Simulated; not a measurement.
# Bands, cutoff and cost in G0W0 for KBaBrF2 (perovskite-derived) (P4/mmm)

Aim: see how the G0W0 gap of KBaBrF2 (perovskite-derived) (P4/mmm) on PBE moves with empty bands and screening cutoff, and what each rung costs.

Main program and level: unnamed code; G0W0 on PBE, plane waves, PAW.

### Step 1. Set-up

Symmetry: P4/mmm, No. 123, tetragonal system. Conventional cell: a = 4.995 Å, b = 4.995 Å, c = 6.680 Å, α = 90.00°, β = 90.00°, γ = 90.00°. Nearest to K lie 4 Br at 3.53 Å. Ba has 4 F at 2.50 Å and 2 Br at 3.34 Å nearest. Nearest to F lie 2 Ba at 2.50 Å. Nearest to Br lie 2 Ba at 3.34 Å and 4 K at 3.53 Å. It derives from KBaF3. Farther neighbours and most contacts between anions are not listed.

Coordinates:

```cif
data_structure
_symmetry_space_group_name_H-M 'P4/mmm'
_symmetry_Int_Tables_number 123
_cell_length_a 4.9950
_cell_length_b 4.9950
_cell_length_c 6.6805
_cell_angle_alpha 90.000
_cell_angle_beta 90.000
_cell_angle_gamma 90.000
_cell_volume 166.68
loop_
_atom_site_label
_atom_site_type_symbol
_atom_site_symmetry_multiplicity
_atom_site_Wyckoff_symbol
_atom_site_fract_x
_atom_site_fract_y
_atom_site_fract_z
_atom_site_occupancy
K1 K 1 a 0.00000 0.00000 0.00000 1
Ba1 Ba 1 d 0.50000 0.50000 0.50000 1
F1 F 2 e 0.00000 0.50000 0.50000 1
Br1 Br 1 c 0.50000 0.50000 0.00000 1
```

The structure was relaxed with PBE. The runs that relaxed it are not among those shown. Spin-orbit coupling is left out unless a step names it. The default PAW set here is soft_2. Its files were made with PBE.

### Step 2. 125 empty bands, screening to 48 eV

G0W0 replaces the xc potential by the self-energy, built once from these orbitals. Only a window of levels is corrected, while the sums run over the empty bands that the input names.

input.yaml

```yaml
crystal:
  lattice:
    - [4.9949749231, 0.0, 0.0]
    - [0.0, 4.9949749231, 0.0]
    - [0.0, 0.0, 6.6804568635]
  atoms:
    - { symbol: K, position: [0.0, 0.0, 0.0] }
    - { symbol: Ba, position: [0.5, 0.5, 0.5] }
    - { symbol: F, position: [0.0, 0.5, 0.5] }
    - { symbol: Br, position: [0.5, 0.5, 0.0] }
    - { symbol: F, position: [0.5, 0.0, 0.5] }
kpoints:
  mp_grid: { grid: [4, 4, 2] }
hamiltonian:
  xc: pbe
scf:
  occupations: { method: fixed }
gw:
  n_empty_bands: 125
  ecut_chi: 48
  qp_bands: [v2, c2]
  qp_kpoints: band_edges
  screening: { model: contour_deformation }
```

Launch:

```sh
$ dft run input.yaml --threads 4 --pin off --max-ram 17510MiB --backend cpu --events-out ev --progress --plain --runs-dir out
```

Numbers of over 12 decimals in the logs are rounded to 6 here.

Log:

```text
Engine: dft, aarch64-unknown-linux-gnu
Pseudopotentials: kind: paw
Pseudopotential: K, paw, valence charge 9, recommended cutoff 420 eV (normal), K.paw
Pseudopotential: Ba, paw, valence charge 10, recommended cutoff 420 eV (normal), Ba.paw
Pseudopotential: F, paw, valence charge 7, recommended cutoff 420 eV (normal), F.paw
Pseudopotential: Br, paw, valence charge 7, recommended cutoff 420 eV (normal), Br.paw
Functional definition: PBE
  parameter kappa = 0.804
  parameter beta = 0.066725
  exchange = pbe_x(kappa = kappa, mu = beta*pi^2/3)
  correlation = pbe_c(beta = beta)
Crystal: 5 atoms, lattice volume = 166.676 Å³
Basis set: ecut = 420 eV, 3227 PW (Γ)
Bands: 25, of which v1, the nominal top of the filled ones, is band 20 counted from 1 (19 counted from 0)
Symmetry: 16 space group operations
Space group: P4/mmm (ITA 123), of the structure as read, at distance tolerance 5.5e-5 Å
k-points: 12 of 32
Non-local potential: K, projectors of the file, l = 0: 3, l = 1: 2, l = 2: 2
Non-local potential: Ba, projectors of the file, l = 0: 3, l = 1: 2, l = 2: 2, l = 3: 2
Non-local potential: F, projectors of the file, l = 0: 2, l = 1: 2, l = 2: 1
Non-local potential: Br, projectors of the file, l = 0: 2, l = 1: 2, l = 2: 2
PAW form: soft (Blöchl's): semilocal exchange-correlation on the pseudo side does not see the compensation charge
PAW one-centre angular grid: K, 110 points (default); XC on 64 Gauss nodes
PAW one-centre angular grid: Ba, 194 points (default); XC on 64 Gauss nodes
PAW one-centre angular grid: F, 110 points (default); XC on 64 Gauss nodes
PAW one-centre angular grid: Br, 110 points (default); XC on 64 Gauss nodes
Initial density: superposition of atomic densities (neutral atoms: chi_scale 0, normalization atom), corrected by the library's trained network
Initial wavefunctions: pseudopotential atomic-orbital guess
Functional: x = pbe(κ = 0.804, μ = 0.219515), c = pbe(β = 0.066725)
SCF iter   1: F=—  HF=-11895.831540 eV  |F-HF|=—  |Δ(HF+E_count)|=         —  Δρ=1.31e-3  dr2=7.20e-3  ethr=1.77e-3  ⟨swp⟩=5.0  Hψ=1357  notcnv=0  defer=22
preconditioner: auto → Resta (q_TF=auto, 2.151 Å⁻¹)  ε∞=2.6  [insulator: Δε(μ)=4.365 eV  Ē_g=13.660 eV  n_scr=28 (ndim 8)  ℏωp=17.3 eV  f_vac=0.227  ε∞_Penn≈2.6]
SCF iter   2: F=—  HF=-11895.829981 eV  |F-HF|=—  |Δ(HF+E_count)|=   1.56e-3  Δρ=9.68e-4  dr2=2.43e-3  ethr=1.80e-5  ⟨swp⟩=2.9  Hψ=593  notcnv=0  defer=34
SCF iter   3: F=—  HF=-11895.829371 eV  |F-HF|=—  |Δ(HF+E_count)|=   6.10e-4  Δρ=3.64e-4  dr2=9.95e-4  ethr=6.07e-6  ⟨swp⟩=2.7  Hψ=429  notcnv=0  defer=34
SCF iter   4: F=—  HF=-11895.828919 eV  |F-HF|=—  |Δ(HF+E_count)|=   4.52e-4  Δρ=8.73e-5  dr2=2.69e-5  ethr=2.49e-6  ⟨swp⟩=3.1  Hψ=459  notcnv=0  defer=34
SCF iter   5: F=—  HF=-11895.828923 eV  |F-HF|=—  |Δ(HF+E_count)|=   3.28e-6  Δρ=2.92e-5  dr2=2.01e-6  ethr=6.73e-8  ⟨swp⟩=2.1  Hψ=442  notcnv=0  defer=34
SCF iter   6: F=-11895.828924 eV  HF=-11895.828924 eV  |F-HF|=4.61e-8  |Δ(HF+E_count)|=   1.57e-6  Δρ=4.18e-6  dr2=3.77e-8  ethr=2.50e-10  ⟨swp⟩=10.9  Hψ=1712  notcnv=0
SCF 1 converged in 6 iterations: F = -11895.828924 eV  dr2 = 3.77e-8
  greatest PAW one-centre occupation: 0.987 electrons in one spin orbital (limit 2), on the K atom at site 0 (counted from 0), in its partial waves of l = 0
NSCF: frozen V_eff on 12 k-points
G₀W₀ screening: q 1/12
[... further progress lines ...]
SCF converged after 6 iterations
Free energy (F): -11895.828924 eV
Harris-Foulkes:  -11895.828924 eV  (|F-HF|=4.61e-8)
Internal energy: -11895.828924 eV  (E = F + TS)
E sigma→0 (E₀):  -11895.828924 eV
Fermi energy:    0.628555 eV
--- Per-component energies (eV) ---
  E_band       = -321.408144
  E_kinetic    = 970.207647
  E_local      = -2915.593680  (includes V_loc(G=0)·N_el)
  E_nonlocal   = 286.303786
  E_hartree    = 1078.401451
  E_xc         = -729.732213
  E_vxc        = -611.455029  (∫ρ·V_xc dr)
  E_paw        = -8654.795566  (= ΣΔE_a)
  E_vpaw       = -207.675619  (= ΣTr[D̂ρ^β])
  E_aug_tail   = 0.004115  (compensation charges beyond the density's cutoff)
  E_ewald      = -1930.624465
  E_smearing   = -0.000000  (= −TS)
  E_closure    = -0.000000  (closes the sum)
  Σ components = -11895.828924   (vs F -11895.828924, Δ=0.00e0)
--- Band table (eV; the first three rows and the last of 12) ---
  k-point 0: bands = [... 16 lower, 0.1833, 0.2678, 0.6286, 0.6286, 4.8513, 6.9641, 7.4073, 7.4073, ... 1 higher]
  k-point 1: bands = [... 16 lower, 0.1405, 0.1405, 0.6273, 0.6273, 5.6020, 6.9191, 7.1230, 8.4580, ... 1 higher]
  k-point 2: bands = [... 16 lower, 0.0281, 0.1368, 0.2669, 0.6137, 5.5176, 7.2855, 7.4456, 7.5992, ... 1 higher]
  k-point 11: bands = [... 16 lower, -0.3155, 0.1334, 0.1334, 0.2481, 7.0683, 7.4976, 7.4976, 8.3494, ... 1 higher]
--- G₀W₀: contour deformation, 5 samples at zero and on the imaginary axis and 1 off it, 32 q-points, 125 empty bands' worth ---
  eigenvalues of the whole cell's RPA ε∞ on this k-mesh (on a slab, of 1 + 4πα/V) = 2.0633, 2.0633, 2.1962; static W/v taken at q = 0 is 0.469920
  gw.qp_kpoints: band_edges: 12 of 12 stored k-points solved, in 1 pass; an edge of the gap read off the rows below is read off those points alone
    ik  band        ε_KS         Σx   Σc(E_QP)       V_xc       Z   E_QP_lin       E_QP  E_QP is
     0    19      0.6286   -30.9873     5.1355   -23.9606  0.7797    -1.3230    -1.2626  root
     0    20      0.6286   -30.9873     5.1355   -23.9606  0.7797    -1.3230    -1.2626  root
     0    21      4.8513    -3.3586    -2.6143    -6.7932  0.8764     5.6769     5.6716  root
     0    22      6.9641    -3.2544    -2.6942    -7.2910  0.8690     8.3237     8.3065  root
     1    19      0.6273   -31.0133     5.1439   -23.9782  0.7796    -1.3243    -1.2638  root
     1    20      0.6273   -31.0133     5.1439   -23.9782  0.7796    -1.3243    -1.2638  root
     1    21      5.6020    -4.3255    -2.5803    -7.8390  0.8686     6.5425     6.5351  root
     1    22      6.9191    -3.5085    -2.5781    -6.9619  0.8743     7.8013     7.7943  root
     2    19      0.2669   -20.4327     2.6154   -16.1915  0.8129    -1.3945    -1.3590  root
     2    20      0.6137   -31.0073     5.1486   -23.9703  0.7793    -1.3351    -1.2747  root
     2    21      5.5176    -3.8549    -2.6187    -7.3723  0.8725     6.4232     6.4164  root
     2    22      7.2855    -5.2294    -2.7429    -9.3311  0.8597     8.6622     8.6443  root
     3    19      0.1050   -23.5312     3.6255   -18.0623  0.7932    -1.7936    -1.7383  root
     3    20      0.6126   -31.0387     5.1591   -23.9901  0.7791    -1.3375    -1.2769  root
     3    21      6.2734    -4.6456    -2.6065    -8.2515  0.8649     7.2820     7.2728  root
     3    22      7.1817    -3.6588    -2.5526    -7.1092  0.8718     8.0871     8.0795  root
     4    19      0.2697   -20.2666     2.5652   -16.0847  0.8139    -1.3818    -1.3470  root
     4    20      0.6021   -31.0343     5.1629   -23.9840  0.7789    -1.3459    -1.2853  root
     4    21      6.7029    -4.0689    -2.8136    -7.9155  0.8660     7.7459     7.7359  root
     4    22      7.0214    -4.2447    -2.5677    -7.9102  0.8669     8.1317     8.1193  root
     5    19      0.0571   -18.6387     2.3246   -14.6647  0.8146    -1.6297    -1.5923  root
     5    20      0.6007   -31.0695     5.1746   -24.0065  0.7787    -1.3484    -1.2877  root
     5    21      7.3112    -5.5384    -2.6499    -9.4783  0.8576     8.6195     8.6011  root
     5    22      7.4358    -3.4322    -2.5423    -6.8783  0.8703     8.3474     8.3396  root
[...]
10    19      0.2480   -30.8095     5.6589   -23.0119  0.7628    -1.9832    -1.8907  root
    10    20      0.2905   -19.6246     2.3645   -15.6803  0.8179    -1.3213    -1.2892  root
    10    21      6.9025    -4.6201    -2.5209    -8.2184  0.8667     7.9906     7.9799  root
    10    22      7.1446    -5.6139    -2.6494    -9.7299  0.8592     8.6322     8.6112  root
    11    19      0.1334   -23.5315     3.6096   -18.0826  0.7938    -1.7606    -1.7059  root
    11    20      0.2481   -30.8108     5.6589   -23.0134  0.7628    -1.9829    -1.8904  root
    11    21      7.0683    -2.8353    -2.7467    -6.5963  0.8723     8.0924     8.0827  root
    11    22      7.4976    -3.3961    -2.7577    -7.5621  0.8694     8.9258     8.9059  root
```

Run time: 22 s. Hardware: 4 threads of Arm Neoverse V1, shared host; peak memory 0.65 GiB.

This step gave:

```yaml
bands_summed: 145
rpa_eps_infinity_on_this_mesh_eigenvalues: 2.063, 2.063, 2.196
plane_waves_in_the_screening_matrix: 123
q_points_in_the_mesh: 32
g0w0_gap_on_the_mesh: 6.934 eV
k_of_the_valence_top: 0, 0, 0
k_of_the_conduction_bottom: 0, 0, 0
starting_gap_on_the_mesh: 4.223 eV
z_at_the_valence_top: 0.7797
z_at_the_conduction_bottom: 0.8764
least_direct_g0w0_gap_on_the_computed_points: 6.934 eV
```

The gap on the mesh goes from 4.22 eV to 6.93 eV, a correction of +2.71 eV. Between the two edge states, bare exchange in place of the xc potential would open the gap by 10.46 eV, and correlation takes back 7.75 eV.

### Step 3. 497 empty bands, screening to 120 eV

Another rung: the empty bands reach about as high as the screening cutoff, so the two stay in balance.

input.yaml: that of step 2 with these lines changed.

```diff
@@ -18,4 +18,4 @@
 gw:
-  n_empty_bands: 125
-  ecut_chi: 48
+  n_empty_bands: 497
+  ecut_chi: 120.0
   qp_bands: [v2, c2]
```

Log:

```text
[...]
Crystal: 5 atoms, lattice volume = 166.676 Å³
Basis set: ecut = 420 eV, 3227 PW (Γ)
Bands: 25, of which v1, the nominal top of the filled ones, is band 20 counted from 1 (19 counted from 0)
[... 1 set-up line left out ...]
[...]
k-points: 12 of 32
[...]
SCF iter   1: F=—  HF=-11895.831540 eV  |F-HF|=—  |Δ(HF+E_count)|=         —  Δρ=1.31e-3  dr2=7.20e-3  ethr=1.77e-3  ⟨swp⟩=5.0  Hψ=1357  notcnv=0  defer=22
[...]
SCF iter   6: F=-11895.828924 eV  HF=-11895.828924 eV  |F-HF|=4.61e-8  |Δ(HF+E_count)|=   1.57e-6  Δρ=4.18e-6  dr2=3.77e-8  ethr=2.50e-10  ⟨swp⟩=10.9  Hψ=1712  notcnv=0
SCF 1 converged in 6 iterations: F = -11895.828924 eV  dr2 = 3.77e-8
[...]
NSCF: frozen V_eff on 12 k-points
G₀W₀ screening: q 1/12
[... further progress lines ...]
SCF converged after 6 iterations
Free energy (F): -11895.828924 eV
[...]
Internal energy: -11895.828924 eV  (E = F + TS)
E sigma→0 (E₀):  -11895.828924 eV
Fermi energy:    0.628555 eV
[...]
--- Band table (eV; the first three rows and the last of 12) ---
  k-point 0: bands = [... 16 lower, 0.1833, 0.2678, 0.6286, 0.6286, 4.8513, 6.9641, 7.4073, 7.4073, ... 1 higher]
  k-point 1: bands = [... 16 lower, 0.1405, 0.1405, 0.6273, 0.6273, 5.6020, 6.9191, 7.1230, 8.4580, ... 1 higher]
  k-point 2: bands = [... 16 lower, 0.0281, 0.1368, 0.2669, 0.6137, 5.5176, 7.2855, 7.4456, 7.5992, ... 1 higher]
  k-point 11: bands = [... 16 lower, -0.3155, 0.1334, 0.1334, 0.2481, 7.0683, 7.4976, 7.4976, 8.3494, ... 1 higher]
[...]
bands read: the sum over 517 bands ends inside a degenerate multiplet in 1 slot, whose members it reads at an even weight; the widest, k=11: bands 517 to 518 (counted from 1) at 1/2 each
[...]
0    19      0.6286   -30.9873     5.1738   -23.9606  0.7699    -1.2794    -1.2243  root
     0    20      0.6286   -30.9873     5.1738   -23.9606  0.7699    -1.2794    -1.2243  root
     0    21      4.8513    -3.3586    -2.6871    -6.7932  0.8757     5.6031     5.5988  root
     0    22      6.9641    -3.2544    -2.8476    -7.2910  0.8677     8.1662     8.1531  root
     1    19      0.6273   -31.0133     5.1835   -23.9782  0.7697    -1.2794    -1.2243  root
     1    20      0.6273   -31.0133     5.1835   -23.9782  0.7697    -1.2794    -1.2243  root
     1    21      5.6020    -4.3255    -2.6497    -7.8390  0.8670     6.4719     6.4657  root
     1    22      6.9191    -3.5085    -2.6920    -6.9619  0.8730     7.6856     7.6805  root
[...]
11    19      0.1334   -23.5315     3.4423   -18.0826  0.7839    -1.9399    -1.8732  root
    11    20      0.2481   -30.8108     5.8145   -23.0134  0.7515    -1.8109    -1.7348  root
    11    21      7.0683    -2.8353    -2.8421    -6.5963  0.8718     7.9950     7.9872  root
    11    22      7.4976    -3.3961    -2.9223    -7.5621  0.8679     8.7563     8.7413  root
```

It took 3.9 min on 4 threads; peak memory 2.2 GiB.

Numbers from this step:

| Property | Result |
| --- | --- |
| bands summed | 517 |
| RPA ε∞ on this mesh (eigenvalues) | 2.061, 2.061, 2.190 |
| plane waves in the screening matrix | 503 |
| q-points in the mesh | 32 |
| G0W0 gap on the mesh | 6.823 eV |
| k of the valence top | 0, 0, 0 |
| k of the conduction bottom | 0, 0, 0 |
| starting gap on the mesh | 4.223 eV |
| Z at the valence top | 0.7699 |
| Z at the conduction bottom | 0.8757 |
| least direct G0W0 gap on the computed points | 6.823 eV |

Against the run with 4×4×2 mesh, 125 empty bands, screening to 48 eV, the gap moves by −0.11 eV.

### Step 4. Side by side

Times are wall times on 4 threads of Arm Neoverse V1, shared host, good to a factor of about two.

| mesh | files | frequency | bands summed | cutoff (eV) | start (eV) | G0W0 (eV) | time | host memory (GiB) |
| --- | --- | --- | --- | --- | --- | --- | --- | --- |
| 4×4×2 | default PAW | contour deformation | 145 | 48 | 4.223 | 6.934 | 22 s | 0.65 |
| 4×4×2 | default PAW | contour deformation | 517 | 120 | 4.223 | 6.823 | 3.9 min | 2.2 |

The parts of the quasiparticle energy at the two band edges (eV; QP = start + Σx + Σc − Vxc):

| run | edge | start | Σx | Σc | Vxc | Z | QP |
| --- | --- | --- | --- | --- | --- | --- | --- |
| 145 bands | valence top | 0.63 | -30.99 | 5.14 | -23.96 | 0.78 | -1.26 |
| 145 bands | conduction bottom | 4.85 | -3.36 | -2.61 | -6.79 | 0.88 | 5.67 |
| 517 bands | valence top | 0.63 | -30.99 | 5.17 | -23.96 | 0.77 | -1.22 |
| 517 bands | conduction bottom | 4.85 | -3.36 | -2.69 | -6.79 | 0.88 | 5.60 |

### Step 5. Summary of results

- 145 bands, 48 eV: 6.934 eV
- 517 bands, 120 eV: 6.823 eV
- estimated limit in bands and cutoff: 6.78 eV
- mesh and start: 4×4×2, PBE

What this shows: A line in one over the bands through the two rungs gives 6.78 eV, −0.04 eV from the top rung; with two points alone it is an unchecked estimate. The rungs stand 0.15 eV (145 bands) and 0.04 eV (517 bands) from it. From 145 to 517 bands the gap moves by −0.11 eV while the time grows 11-fold. Σc changes by +0.04 eV at the valence top and −0.07 eV at the conduction bottom, so both edges matter. The 4×4×2 mesh is coarse for this cell (its supercell is 13 Å along the shortest edge). The RPA ε∞ on it, from the PBE start, is 2.06 and 2.19; such meshes misread the long-range screening, most where the gap is narrow. The many-body steps are scalar-relativistic: spin-orbit coupling is not in them.

[Paths, hosts, dates, memory and timing lines, banners, echoed tables and standing remarks are left out of the program output.]

[Logs are printed without paths, hosts, clocks, repeated set-up lines and the standing remarks that a program may print on its own settings, such as how far it seeks lower states.]

[Runs of the session that timed out or met a known fault of the program may be left out.]

[Cells called generated may have been cut or substituted from an entry of the Crystallography Open Database or the Materials Project.]

[Hosts, paths, dates, database ids (printed as entryN), source tags and the programs' standing remarks are cut or masked in the printed files.]
